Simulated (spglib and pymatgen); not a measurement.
Space group Pnma (No. 62); a = 13.058 Å, b = 6.886 Å, c = 12.507 Å, α = 90.00°, β = 90.00°, γ = 90.00°

| atom | site | symmetry | x | y | z |
|---|---|---|---|---|---|
| Rb | 4c | .m. | 0.0414 | 0.2500 | 0.8048 |
| Er | 4c | .m. | 0.2376 | 0.2500 | 0.4600 |
| Er | 4c | .m. | 0.2490 | 0.2500 | 0.1573 |
| Cl | 8d | 1 | 0.1751 | 0.0078 | 0.3070 |
| Cl | 8d | 1 | 0.1217 | 0.0100 | 0.5778 |
| Cl | 8d | 1 | 0.1313 | 0.0098 | 0.0395 |
| Cl | 4c | .m. | 0.3938 | 0.2500 | 0.3113 |

**Question.** How many optical modes are there at Γ, of which symmetry, and which show in IR and Raman spectra?

**Answer.** Point group mmm, 40 atoms in the primitive cell, 120 modes. Γ = 17Ag + 13B1g + 17B2g + 13B3g + 13Au + 17B1u + 13B2u + 17B3u. Acoustic: B1u + B2u + B3u. IR active: 16B1u + 12B2u + 16B3u. Raman active: 17Ag + 13B1g + 17B2g + 13B3g. Silent: 13Au. (Labels as in phonopy's character tables, standard setting.)

**Question.** State what symmetry allows for the dielectric, piezoelectric and elastic tensors.

**Answer.** 
- Point group = mmm
- Centre of inversion = yes
- Chiral (Sohncke) group = no
- Spontaneous polarisation = forbidden
- Dielectric tensor = 3 independent; non-zero ε11, ε22, ε33
- Piezoelectric tensor = all zero
- Elastic tensor = 9 independent; non-zero C11, C12, C13, C22, C23, C33, C44, C55, C66

(Cartesian frame: a along x, b in the xy plane; Voigt indices.)

The structure is the DFT-relaxed one (GGA, GGA+U or r2SCAN) of Materials Project entry mp-1209372. By spglib and pymatgen, symprec 0.01 Å.
